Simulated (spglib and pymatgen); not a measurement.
```cif
data_Dy2Ge4Pt4
_chemical_formula_sum 'Dy2 Ge4 Pt4'
_space_group_name_H-M_alt 'I4/mmm'
_space_group_IT_number 139
_space_group_name_Hall '-I 4 2'
_cell_length_a 4.38571
_cell_length_b 4.38571
_cell_length_c 9.86061
_cell_angle_alpha 90.000
_cell_angle_beta 90.000
_cell_angle_gamma 90.000
loop_
_atom_site_label
_atom_site_type_symbol
_atom_site_symmetry_multiplicity
_atom_site_Wyckoff_symbol
_atom_site_fract_x
_atom_site_fract_y
_atom_site_fract_z
_atom_site_occupancy
Dy1 Dy 2 a 0.00000 0.00000 0.00000 1
Ge1 Ge 4 e 0.00000 0.00000 0.37559 1
Pt1 Pt 4 d 0.00000 0.50000 0.25000 1
```

Task: Describe the stacking of atomic layers parallel to (101) and the surface mesh of an ideal cut.

Result: Surface mesh 4.386 Å × 5.825 Å, angle 112.1°, area 23.67 Å². The stacking repeats (up to a lateral shift) every 4.007 Å. Layers (atoms within 0.1 Å grouped), per mesh:

```tsv
layer	height (Å)	atoms	gap to next (Å)
1	0.00	Pt	0.50
2	0.50	Ge	1.00
3	1.50	Ge	0.50
4	2.00	Pt	1.00
5	3.01	Dy	1.00
```

The structure is the DFT-relaxed one (GGA, GGA+U or r2SCAN) of Materials Project entry mp-20137. By spglib and pymatgen, symprec 0.01 Å.
